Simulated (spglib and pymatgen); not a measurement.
# Sm₂Fe₄Co₁₃ structure problem

```
CELL_PARAMETERS angstrom
      4.18964     2.41889     4.10703
     -4.18964     2.41889     4.10703
      0.00000    -4.83777     4.10703
ATOMIC_POSITIONS crystal
  Sm 0.65690 0.65690 0.65690
  Sm 0.34310 0.34310 0.34310
  Fe 0.99750 0.50400 0.99750
  Fe 0.99750 0.99750 0.50400
  Fe 0.50400 0.99750 0.99750
  Fe 0.09370 0.09370 0.09370
  Co 0.28710 0.00010 0.71300
  Co 0.71300 0.28710 0.00010
  Co 0.00010 0.71300 0.28710
  Co 0.71300 0.00010 0.28710
  Co 0.00010 0.28710 0.71300
  Co 0.28710 0.71300 0.00010
  Co 0.34320 0.84720 0.34320
  Co 0.34320 0.34320 0.84720
  Co 0.84720 0.34320 0.34320
  Co 0.65590 0.15760 0.65590
  Co 0.65590 0.65590 0.15760
  Co 0.15760 0.65590 0.65590
  Co 0.90290 0.90290 0.90290
```

Question: Write the same structure as an XYZ file.

Answer: 
```xyz
19
Lattice="4.1896 2.4189 4.1070 -4.1896 2.4189 4.1070 0.0000 -4.8378 4.1070" Properties=species:S:1:pos:R:3 pbc="T T T"
Sm     0.0000     0.0000     8.0937
Sm     0.0000     0.0000     4.2274
Fe     2.0676    -1.1937    10.2635
Fe     0.0000     2.3874    10.2635
Fe    -2.0676    -1.1937    10.2635
Fe     0.0000     0.0000     1.1545
Co     1.2024    -2.7546     4.1079
Co     1.7844     2.4186     4.1079
Co    -2.9868     0.3360     4.1079
Co     2.9868     0.3360     4.1079
Co    -1.2024    -2.7546     4.1079
Co    -1.7844     2.4186     4.1079
Co    -2.1116     1.2191     6.2985
Co     0.0000    -2.4382     6.2985
Co     2.1116     1.2191     6.2985
Co     2.0877    -1.2053     6.0349
Co     0.0000     2.4107     6.0349
Co    -2.0877    -1.2053     6.0349
Co     0.0000     0.0000    11.1247
```

Coordinates from mp-1219231 of the Materials Project (computed, not measured). By spglib and pymatgen, symprec 0.01 Å.
